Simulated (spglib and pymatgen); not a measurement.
Data:

```cif
data_Ni8P4Sn4
_chemical_formula_sum 'Ni8 Sn4 P4'
_space_group_name_H-M_alt 'P 1'
_space_group_IT_number 1
_cell_length_a 13.05778
_cell_length_b 3.53651
_cell_length_c 5.03193
_cell_angle_alpha 90.000
_cell_angle_beta 90.000
_cell_angle_gamma 90.000
loop_
_space_group_symop_operation_xyz
  'x, y, z'
loop_
_atom_site_label
_atom_site_type_symbol
_atom_site_fract_x
_atom_site_fract_y
_atom_site_fract_z
_atom_site_occupancy
Ni1 Ni 0.11415 0.25000 0.50213 1
Ni2 Ni 0.88585 0.75000 0.49787 1
Ni3 Ni 0.38585 0.75000 0.00213 1
Ni4 Ni 0.61415 0.25000 0.99787 1
Ni5 Ni 0.42281 0.75000 0.51535 1
Ni6 Ni 0.57719 0.25000 0.48465 1
Ni7 Ni 0.07719 0.25000 0.01535 1
Ni8 Ni 0.92281 0.75000 0.98465 1
Sn1 Sn 0.29528 0.25000 0.29866 1
Sn2 Sn 0.70472 0.75000 0.70134 1
Sn3 Sn 0.20472 0.75000 0.79866 1
Sn4 Sn 0.79528 0.25000 0.20134 1
P1 P 0.04170 0.75000 0.28935 1
P2 P 0.95830 0.25000 0.71065 1
P3 P 0.45830 0.25000 0.78935 1
P4 P 0.54170 0.75000 0.21065 1
```

**Question.** Find the space group, the conventional cell and the occupied Wyckoff positions.

**Answer.** Orthorhombic, point group mmm, Pearson symbol oP16; the primitive cell holds 16 atoms. Sites, in one of the equivalent choices of origin:

Space group Pnma (No. 62); a = 13.0578 Å, b = 3.5365 Å, c = 5.0319 Å, α = β = γ = 90.00°

| atom | site | symmetry | x | y | z |
|---|---|---|---|---|---|
| Ni | 4c | .m. | 0.1141 | 0.2500 | 0.5021 |
| Ni | 4c | .m. | 0.0772 | 0.2500 | 0.0154 |
| Sn | 4c | .m. | 0.2953 | 0.2500 | 0.2987 |
| P | 4c | .m. | 0.0417 | 0.7500 | 0.2893 |

Structure: Materials Project mp-504909, relaxed with DFT. (spglib and pymatgen; tolerance 0.01 Å.)
